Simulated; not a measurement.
## Convergence test for CaIn (Pm-3m, 2 atoms in the cell)

```xyz
2
Lattice="3.8730 0.0000 0.0000 0.0000 3.8730 0.0000 0.0000 0.0000 3.8730" Properties=species:S:1:pos:R:3 pbc="T T T"
Ca     0.0000     0.0000     0.0000
In     1.9365     1.9365     1.9365
```

Method of the run: PBEsol, default PAW files made with PBE (plane waves).

The starting cell comes from a database of computed structures (which also holds hypothetical and non-ambient phases and stackings), without a prior relaxation at this level. Its lattice was rescaled by a random factor within 2.5 % of one. The program's pressure includes its estimate of the finite-basis (Pulay) stress.

Held fixed: kpoints.mp_grid.grid = 6 6 6; hamiltonian.xc = pbesol; hamiltonian.pseudopotentials = {kind: paw} (the program's default PAW files); scf.occupations.method = fermi_dirac; scf.occupations.width = 0.1 eV.

ΔF is the free energy per atom less that of the last row (840 eV).

The first pressure column holds the program's estimate of the finite-basis (Pulay) stress, which hides part of the cutoff error; the other is without it.

| basis.ecutwfc | ΔF (meV/atom) | pressure (GPa) | pressure at a fixed set of plane waves (GPa) | plane waves | iterations |
|---|---|---|---|---|---|
| 170 eV | 15094.3 | 5.15 | -353.16 | 257 | 7 |
| 210 eV | 3214.8 | -1.55 | -102.08 | 389 | 7 |
| 250 eV | 576.9 | -1.82 | -25.98 | 485 | 7 |
| 295 eV | 58.3 | -1.95 | -5.49 | 691 | 7 |
| 335 eV | 5.2 | -1.98 | -2.39 | 799 | 6 |
| 380 eV | 0.97 | -1.99 | -2.00 | 949 | 6 |
| 420 eV | 0.65 | -1.99 | -2.01 | 1141 | 6 |
| 485 eV | 0.24 | -1.99 | -2.00 | 1365 | 6 |
| 545 eV | 0.17 | -1.99 | -2.00 | 1743 | 6 |
| 630 eV | 0.05 | -1.99 | -2.00 | 2103 | 6 |
| 735 eV | 0.02 | -1.99 | -1.99 | 2601 | 6 |
| 840 eV | 0.00 | -1.99 | -1.99 | 3191 | 6 |

Pressure within 0.5 GPa of the last row: from basis.ecutwfc = 210 eV on; the one before it is off by 7.1 GPa. The value it settles on is -2.0 GPa at this level of theory and with the other settings as held.

Keys are those of the program.
